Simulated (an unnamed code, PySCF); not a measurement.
Scan of Mg3 (cation, charge +1), lowest doublet found (which spin is the ground state isn't settled by this scan): linear chain of 3 equally spaced Mg atoms, symmetric stretch. Scanned: Mg-Mg spacing.

Cartesian coordinates as functions of the variables (Å; names that start with a are angles):
```
Mg  0  0  -1.0*r
Mg  0  0  0.0*r
Mg  0  0  1.0*r
```

Methods: CCSD(T)/cc-pVTZ = CCSD(T) on UHF/cc-pVTZ, frozen core run with the unnamed code; UKS-B3LYP/6-31G* = unrestricted B3LYP/6-31G*, spherical d in PySCF; UHF/def2-SVP (PySCF); UKS-B3LYP/LANL2DZ = unrestricted B3LYP/LANL2DZ, with its core potentials past Ne (PySCF); UKS-PBE/cc-pVTZ = unnamed code with unrestricted PBE/cc-pVTZ; FCI/cc-pVTZ = full CI/cc-pVTZ, frozen core in the unnamed code.

Energies in eV, each method relative to its own lowest point.

```csv
r / Å,CCSD(T)/cc-pVTZ,UKS-B3LYP/6-31G*,UHF,UKS-B3LYP/LANL2DZ,UKS-PBE/cc-pVTZ,FCI/cc-pVTZ
2.42,1.534,1.415,1.893,1.380,1.391,1.533
2.67,0.459,0.422,0.659,0.380,0.401,0.458
2.88,0.089,0.085,0.181,0.062,0.072,0.088
3.10,0.000,0.000,0.000,0.000,0.000,0.000
3.32,0.080,0.058,0.007,0.079,0.076,0.081
3.56,0.261,0.196,0.129,0.233,0.233,0.265
3.88,0.555,0.408,0.370,0.457,0.469,0.564
4.25,0.887,0.621,0.670,0.677,0.705,0.901
4.65,1.192,0.781,0.963,0.847,0.884,1.211
5.27,1.536,0.906,1.308,0.987,1.020,1.560
5.89,1.744,0.945,1.521,1.035,1.053,1.770
6.82,1.898,0.937,1.662,1.033,1.032,1.926
7.75,1.958,0.904,1.711,1.001,0.988,1.991
8.99,1.986,0.858,1.736,0.955,0.929,2.022
10.54,1.999,0.810,1.748,0.908,0.868,2.036
```

Task: Order the methods in the basis of the full CI by their root-mean-square error against it, after the best constant shift.

Result: CCSD(T)/cc-pVTZ 0.0140, UKS-PBE/cc-pVTZ 0.4254 (eV).

The scan ran from 2.17 to 10.54; beyond the range shown the relaxed coordinates jump or full CI changes its symmetry label. The unrestricted determinant behind CCSD(T)/cc-pVTZ, UHF is spin-contaminated on part of the scan (<S²> up to 1.2, against 0.75 for the pure state).
